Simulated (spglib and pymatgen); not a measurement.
Simulated powder pattern, Fe Kα, λ = 1.93735 Å (kinematic, ideal powder, no thermal factors, no anomalous dispersion; the 14 strongest lines at most, above 1 %, up to 2θ = 90°):

```csv
2θ (°),I/Imax (%)
21.88,20
29.88,16
31.34,16
34.44,21
39.34,71
40.69,100
41.44,51
44.33,39
45.56,14
46.12,22
48.62,35
60.81,16
72.94,26
84.90,14
```

**Question.** Which structure gives this pattern?
(A) CeGaGe, I4₁md (No. 109), a = b = 4.2595 Å, c = 14.7053 Å, α = β = γ = 90.00°
(B) CeNiGe3, Cmmm (No. 65), a = 4.1529 Å, b = 21.8196 Å, c = 4.1702 Å, α = β = γ = 90.00°
(C) CeGaGe, Imma (No. 74), a = 4.2446 Å, b = 4.3364 Å, c = 14.5437 Å, α = β = γ = 90.00°
(D) Li(CeGe)4, Pnma (No. 62), a = 7.3865 Å, b = 15.0297 Å, c = 7.9965 Å, α = β = γ = 90.00°

**Answer.** D, Li(CeGe)4, Pnma (No. 62), a = 7.3865 Å, b = 15.0297 Å, c = 7.9965 Å, α = β = γ = 90.00°

Other candidates: CeNiGe3, DFT-relaxed, Materials Project mp-1205748; CeGaGe, DFT-relaxed, Materials Project mp-1025144; CeGaGe, DFT-relaxed, Materials Project mp-1226599.

The structure is the DFT-relaxed one (GGA, GGA+U or r2SCAN) of Materials Project entry mp-1197625. (spglib and pymatgen; tolerance 0.01 Å.)
